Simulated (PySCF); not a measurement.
Gas-phase reaction: 3 BH₂F + BCl₃ + ClF = 3 H₂ + 4 BClF

Method: PySCF energies plus ideal-gas RRHO corrections (1 bar). † marks an energy on the PBE0/def2-TZVP geometry and frequencies; other levels use their own. CCSD(T) freezes the core. 6-31G* has spherical d functions here. Open shells (unrestricted): BClF (multiplicity 2); the rest are closed-shell singlets. B3LYP is the form with VWN-RPA correlation. BH₂F: computed as isolated molecules; such fragments, hydroxides, amides, oligomers or adducts are transient or little studied in the gas. CCSD(T) isn't extrapolated to the basis-set limit.

```tsv
level	ΔH°(298 K), kJ
B3LYP/6-31G*	(withheld)
CCSD(T)/def2-SVP†	(withheld)
HF/6-31G*	215
PBE/def2-TZVP†	297
LDA/def2-TZVP†	371
```

**Question.** Fill in the missing entries.

**Answer.** 
- B3LYP/6-31G*, ΔH°(298 K), kJ: 338
- CCSD(T)/def2-SVP†, ΔH°(298 K), kJ: 325
